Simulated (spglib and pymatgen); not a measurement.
## NdMnAsO: a form to analyse

A powder of NdMnAsO is tetragonal.

Simulated powder pattern, Cu Kα, λ = 1.54184 Å (kinematic, ideal powder, no thermal factors, no anomalous dispersion; the 18 strongest lines at most, above 1 %, up to 2θ = 90°):

```tsv
2θ (°)	I/Imax (%)
9.66	6.3
29.00	100
30.40	23
31.97	23
36.31	20
36.51	21
43.53	34
49.78	6.0
50.52	26
53.15	36
58.07	11
59.45	5.3
63.25	11
68.23	9.1
71.05	7.6
84.50	5.1
85.07	11
87.14	9.1
```

### Question
Index the lines and give the lattice centring and cell parameters.

### Answer
Centring P, a = b = 4.1586 Å, c = 9.1592 Å, α = β = γ = 90.00°. Lines: 9.66° (001), 29.00° (102), 30.40° (110), 31.97° (111), 36.31° (112), 36.51° (103), 43.53° (200), 49.78° (005), 50.52° (114), 53.15° (212), 58.07° (213), 59.45° (115), 63.25° (220), 68.23° (205), 71.05° (302), 84.50° (225), 85.07° (314), 87.14° (322). The structure behind the pattern has space group P4/nmm, origin choice 1 (No. 129); the lines alone need not fix it.

The structure is the DFT-relaxed one (GGA, GGA+U or r2SCAN) of Materials Project entry mp-19823. By spglib and pymatgen, symprec 0.01 Å.
